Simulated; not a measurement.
System: Be₃ (charge 0, singlet). 
Coordinates optimised at B3LYP-D3(BJ)/def2-TZVP:
```xyz
3

Be    -1.0880    -0.6418     0.0047
Be     1.0997    -0.6209     0.0289
Be    -0.0117     1.2627    -0.0336
```
Charge 0, spin multiplicity 1.

Q: Give the harmonic wavenumbers at B3LYP-D3(BJ)/def2-TZVP (finite differences of forces, unscaled).

A: 452, 452, 512 cm⁻¹. Zero-point energy 2.0 kcal/mol.

Q: From these and the geometry, give the ideal-gas thermochemistry at 298.15 K and 1 atm (rigid rotor, harmonic oscillator).

A: Point group D3h, rotational symmetry number 6. Rotational constants 23.43, 23.43, 11.72 GHz. S(trans) 35.82, S(rot) 17.88, S(vib) 2.21, S(elec, spin only) 0.00, S 55.9 cal/(mol K). H(298) - H(0) 2.83 kcal/mol; G - E(el) -11.8 kcal/mol.
